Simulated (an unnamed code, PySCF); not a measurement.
A series of H-Si bond dissociation energy values:

A. CO[SiH3] → CO[SiH2] + H atom
B. F[SiH3] [fluorosilane] -> F[SiH2] + H atom
C. N[SiH2]N[SiH3] → N[SiH2]N[SiH2] + H atom
D. CC(C)(C)[SiH3] [tert-butylsilane] -> CC(C)(C)[SiH2] + H atom
E. C[SiH2]O[SiH3] → C[SiH]O[SiH3] + H atom

Quantity: bond dissociation energy (enthalpy at 298 K, with B3LYP-D3(BJ) rigid-rotor harmonic-oscillator terms), kJ/mol. Each molecule is optimised on its own at B3LYP-D3(BJ)/def2-TZVP (unnamed code), one conformer each, not searched for the lowest. Frequencies are from the unnamed code or PySCF. Valence correlation only, unless marked. Open shells are spin-unrestricted. Spin-orbit coupling is left out. No relativistic terms. CBS(X,Y): correlation extrapolated as X^-3; Hartree-Fock from the larger set. [CCSD(T)-MP2]/basis is that difference in the basis named.

|  | RI-HF/cc-pV(Q+d)Z (unnamed code) | PBE0-D4/def2-TZVPD (unnamed code + dftd4) | r2SCAN0-D4/def2-TZVPD (unnamed code + dftd4) | RI-MP2/CBS(cc-pV(T+d)Z,cc-pV(Q+d)Z)+[CCSD(T)-MP2]/cc-pV(T+d)Z (unnamed code) |
|---|---|---|---|---|
| A | 306.6 | 365.0 | 369.4 | 391.5 |
| B | 310.5 | 371.7 | 375.8 | 398.6 |
| C | 301.9 | 359.7 | 363.8 | 385.8 |
| D | 303.1 | 366.0 | 369.6 | 390.1 |
| E | 311.8 | 370.9 | 375.7 | 397.8 |
